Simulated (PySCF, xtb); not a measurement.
CH₆AsBO, SMILES COB[AsH2].

GFN2-xTB in xtb 6.7.1 at its own geometry gives an orbital gap of 4.28 eV and a dipole moment of 3.60 D.

Geometry: B3LYP-D3(BJ)/def2-SVP. The structure was generated by enumeration, and PubChem lists no compound with its InChIKey, so it may never have been made. Other conformers were not sampled.

### Question
What does PySCF with HF/def2-TZVP give? (An estimate is asked for; the answer gives what the named calculation found.)

### Answer
gap 12.20 eV (levels -9.45 and 2.75 eV), dipole 2.50 D.
